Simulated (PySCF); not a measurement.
Computed with B3LYP-D3(BJ)/def2-TZVP // PBE-D3(BJ)/def2-SVP run with PySCF. All species are isolated molecules in the gas phase. One relaxed conformer stands for a flexible species; it need not be the lowest. B3LYP has the VWN-RPA correlation part, as in Gaussian. 

Reference species: [Zr(Cl)2(OH)2] (neutral, multiplicity 1).

```json
{
 "HOMO": "-8.64 eV",
 "HOMO–LUMO gap": "7.06 eV",
 "LUMO": "-1.59 eV"
}
```

After one change: the HOMO rises by 0.47 eV; the HOMO–LUMO gap rises by 0.83 eV; the LUMO goes up by 1.30 eV.

What was changed between the two runs? The new species is one of these.
A) [Zr(Cl)3(OH)]
B) [Zr(Cl)4]
C) [Zr(Cl)(OH)3]
D) [Zr(OH)4]

D, [Zr(OH)4]
